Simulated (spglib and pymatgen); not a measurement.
TaSn(PO₄)₃: a form to analyse

This cell was written in a non-standard basis with a shifted origin.

```
CELL_PARAMETERS angstrom
      4.37554     2.52622     7.54007
     -4.37554     2.52622     7.54007
      4.37554    -7.57867     0.00000
ATOMIC_POSITIONS crystal
  O  0.85654 0.15710 0.77075
  O  0.26502 0.57992 0.55862
  O  0.62320 0.72174 0.05862
  O  0.91850 0.28946 0.33275
  O  0.12320 0.72174 0.31517
  O  0.35654 0.15710 0.03840
  O  0.57477 0.57867 0.47389
  O  0.72060 0.29304 0.53840
  O  0.78260 0.92536 0.46865
  O  0.70668 0.94676 0.97389
  O  0.55861 0.14935 0.83275
  O  0.48825 0.52539 0.90669
  O  0.42374 0.72970 0.25683
  O  0.98825 0.52539 0.27075
  O  0.05861 0.14935 0.96865
  O  0.20668 0.94676 0.62492
  O  0.76502 0.57992 0.67335
  O  0.07477 0.57867 0.75683
  O  0.22060 0.29304 0.40669
  O  0.00847 0.33647 0.81517
  O  0.41850 0.28946 0.60876
  O  0.92374 0.72970 0.12492
  O  0.50847 0.33647 0.17335
  O  0.28260 0.92536 0.10876
  P  0.45753 0.72052 0.08197
  P  0.95753 0.72052 0.29060
  P  0.74045 0.43760 0.50768
  P  0.53182 0.14623 0.00768
  P  0.24045 0.43760 0.58197
  P  0.03182 0.14623 0.79060
  Sn 0.84783 0.64391 0.89798
  Sn 0.34783 0.64391 0.39798
  Ta 0.63603 0.22031 0.68618
  Ta 0.13603 0.22031 0.18618
```

**Question.** Find the space group, the conventional cell and the occupied Wyckoff positions.

**Answer.** Trigonal, point group 3m, Pearson symbol hR34; the primitive cell holds 34 atoms. Sites, in one of the equivalent choices of origin:

Space group R3c, hexagonal axes (No. 161); a = 8.7511 Å, b = 8.7511 Å, c = 22.6202 Å, α = 90.00°, β = 90.00°, γ = 120.00°

```csv
atom,site,symmetry,x,y,z
Ta,6a,3.,0.0000,0.0000,0.3575
Sn,6a,3.,0.0000,0.0000,0.1457
P,18b,1,0.3781,0.0476,0.0836
O,18b,1,0.1757,0.2096,0.1947
O,18b,1,0.2002,0.1681,0.3051
O,18b,1,0.1951,0.0220,0.0918
O,18b,1,0.0280,0.1960,0.4070
```

Coordinates from mp-2714000 of the Materials Project (computed, not measured). Analysis: spglib and pymatgen, 0.01 Å.
